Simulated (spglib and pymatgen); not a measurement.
## Ho$_{3}$Mg in P4/mmm

Space group P4/mmm (No. 123); a = b = 3.556 Å, c = 9.249 Å, α = β = γ = 90.00°

```csv
atom,site,symmetry,x,y,z
Ho,2h,4mm,0.5000,0.5000,0.2352
Ho,1b,4/mmm,0.0000,0.0000,0.5000
Mg,1a,4/mmm,0.0000,0.0000,0.0000
```

Task: Decompose the zone-centre vibrations into irreducible representations and say which are IR or Raman active.

Result: Point group 4/mmm, 4 atoms in the primitive cell, 12 modes. Γ = A1g + Eg + 3A2u + 3Eu. Acoustic: A2u + Eu. IR active: 2A2u + 2Eu. Raman active: A1g + Eg. Silent: none. (Labels as in phonopy's character tables, standard setting.)

Coordinates from mp-1224013 of the Materials Project (computed, not measured). By spglib and pymatgen, symprec 0.01 Å.
